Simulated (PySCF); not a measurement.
Gas-phase reaction: WO2F2 + WO2(OH)2 = W2O6 + F2 + H2

Energies from PySCF, thermal terms from the rigid-rotor harmonic-oscillator model, ideal gas at 1 bar. † marks an energy on the PBE0/def2-TZVP geometry and frequencies; other levels use their own. MP2 freezes the core. All species are closed-shell singlets. B3LYP is the form with VWN-RPA correlation. W: scalar-relativistic def2 core potential, no spin-orbit coupling. WO2F2, W2O6: computed as isolated molecules; such fragments, hydroxides, amides, oligomers or adducts are transient or little studied in the gas. MP2 isn't extrapolated to the basis-set limit.

```
level              ΔH°(298 K), kJ
-----------------  --------------
B3LYP/def2-TZVP†              ___
BLYP/def2-TZVP†               ___
M06-2X/def2-TZVP†             750
MP2/def2-TZVPP†               726
PBE0/def2-TZVP                745
```

**Question.** What belongs in the gaps?

**Answer.** 
- B3LYP/def2-TZVP†, ΔH°(298 K), kJ: 743
- BLYP/def2-TZVP†, ΔH°(298 K), kJ: 715
